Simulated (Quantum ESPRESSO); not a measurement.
Habitual settings against a tight run: ZnFe (P1, 2 atoms in the cell)

Self-consistent single point.

```yaml
crystal:
  lattice:
    - [2.54160, 0.00000, 0.00000]
    - [0.00000, 2.54160, 0.00000]
    - [0.00000, 0.00000, 3.87015]
  atoms:
    - { symbol: Zn, position: [0.50262, 0.49884, 0.50349] }
    - { symbol: Fe, position: [0.99738, 0.00116, 0.99651], spin: 4.0 }
```
(The spins are starting values, not results.)

Method of the run: PBEsol, PSlibrary PAW (PBE) pseudopotentials (plane waves; Quantum ESPRESSO).

Base settings: ecutwfc = 55 Ry; ecutrho = 330 Ry; occupations = smearing; smearing = cold; degauss = 0.0099958 Ry; nspin = 2; input_dft = pbesol; potentials = {Zn: Zn.pbe-dn-kjpaw_psl.1.0.0.UPF, Fe: Fe.pbe-n-kjpaw_psl.1.0.0.UPF}; K_POINTS = automatic 9 9 6 0 0 0; conv_thr = 1e-11 Ry; mixing_beta = 0.3.

Tight run (finer mesh or higher cutoff; not a proven limit): ecutwfc: 55 Ry → 77 Ry; ecutrho: 330 Ry → 462 Ry; conv_thr: 1e-11 Ry → 7.3e-11 Ry; K_POINTS: automatic 9 9 6 0 0 0 → automatic 13 13 9 0 0 0. It gave Fermi level (on the code's own zero) 12.72 eV; pressure -5.76 GPa; largest force (vector length) 0.194 eV/Å; size of the cell's spin moment 2.31 μB; site moments (μB, in the program's spheres or projections) Zn -0.04, Fe 2.38.

Quick runs, as changes from the base:
- A: the base itself
- B: ecutwfc: 55 Ry → 33 Ry; ecutrho: 330 Ry → 198 Ry; degauss: 0.0099958 Ry → 0.0147 Ry; K_POINTS: automatic 9 9 6 0 0 0 → automatic 3 3 3 0 0 0
- C: ecutwfc: 55 Ry → 28 Ry; ecutrho: 330 Ry → 168 Ry; smearing: cold → mp; degauss: 0.0099958 Ry → 0.019992 Ry; K_POINTS: automatic 9 9 6 0 0 0 → automatic 2 2 2 0 0 0

Energies are extrapolated to zero smearing width, which holds to low order in the width alone (under cold and Methfessel-Paxton smearing the free energy itself is taken).

Dashes: time of C, under 30 s.

The count of work is k-points × plane waves × bands × iterations; it is no time. Core times come from one kind of shared machine and are given to one figure; runs under 30 s give none.

The starting cell comes from a database of computed structures (which also holds hypothetical and non-ambient phases and stackings), without a prior relaxation at this level. Its atoms were displaced at random from the sites of space group no. 123. With one magnetic atom in the cell only a parallel order is possible. In the base run, with a pressure of about -6 GPa the cell is away from its equilibrium volume at this level.

```csv
run,energy less tight (meV/atom),pressure less tight (GPa),largest miss in a force vector (eV/Å),size of the net moment less tight (μB/atom),count of work / tight,core time / tight (rough)
A,14.4,-0.60,0.002,0.02,0.21,0.2
B,187.9,-16.89,0.007,0.25,0.0048,0.03
C,1429.9,-104.60,0.047,0.09,0.0027,–
```

Among the runs at the tight run's level, the energy misses run from 14.4 to 1429.9 meV/atom.

Left out of this page: 3 runs of the series outside the window shown, repeating another row's setting, or not comparable.
